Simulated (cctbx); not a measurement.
# Lattice, Laue class and space group of a new crystal

Cell: a = 16.4620 Å, b = 5.5760 Å, c = 7.0180 Å, α = 90.00°, β = 113.39°, γ = 90.00°. Expected content of the cell: Ir4 Sr12 Zn2 O24.

The data are simulated with cctbx, not measured: synchrotron X-rays, λ = 0.7749 Å, to d = 0.6 Å, 80 % of the full sphere, strongest reflection 20000 counts, noise from counting, a 6 % proportional error and a noise floor of 15 counts (s.d.); no absorption.

Tests on the unmerged data give:

```text
9165 reflections to d = 0.600 A
centring   violations  <I/sigma> of those
    A       1621 of  4514      4.1
    B       1621 of  4590      4.0
    C          0 of  4578     -0.0
    I       1660 of  4564      4.1
    R       2184 of  6090      4.1
    F       1621 of  6841      2.7
Laue class    unique    Rint  (classes that these axes allow; Friedel mates merged)
C 1 2/m 1        1543   0.048
space group    extra absences  I>4sigma  <I/sigma>
C 1 2 1                 0          0         -  acentric
C 1 m 1                 0          0         -  acentric
C 1 2/m 1               0          0         -  centric
Wilson B = 0.50 A^2   <|E^2-1|> = 1.013 (0.968 centric, 0.736 acentric)   E^2>4: 5.7 %
shell (A)         n   <I/sigma>
 7.56 - 1.20    208     15.5
 1.20 - 0.95    192     14.2
 0.95 - 0.83    200     13.5
 0.83 - 0.76    189     12.8
 0.76 - 0.70    184     11.5
 0.70 - 0.66    198     11.9
 0.66 - 0.63    176     11.6
 0.63 - 0.60    196     10.8
```

**Question.** What are the lattice type, the Laue class and the likely space group?

The reflections that C centring forbids are absent (⟨I/σ⟩ near 0), so the lattice is C.

Only C 1 2/m 1 fits these axes (Rint 0.048); a search for a hidden higher lattice was not made.

3 settings pass the absence test. No glide or screw absences show, which leaves C 1 2 1, C 1 m 1 and C 1 2/m 1.

⟨|E²−1|⟩ = 1.013 leans to a centrosymmetric structure. The Wilson B of 0.50 Å² means U ≈ 0.0063 Å².

The true group is C2/m (no. 12), Laue class 2/m, centrosymmetric. The tables only narrow the choice to the tied entries; cell content, site symmetry and trial solutions must settle it.

This is a model crystal, built by substitution and not relaxed, with assumed displacement parameters.

Cost of the run (cctbx, space-group search, Sr6ZnIr2O12): 0.27 s of wall time on 1 thread of Arm Neoverse V2, shared host.

[Logs are printed without paths, hosts, clocks, repeated set-up lines and the standing remarks that a program may print on its own settings, such as how far it seeks lower states.]
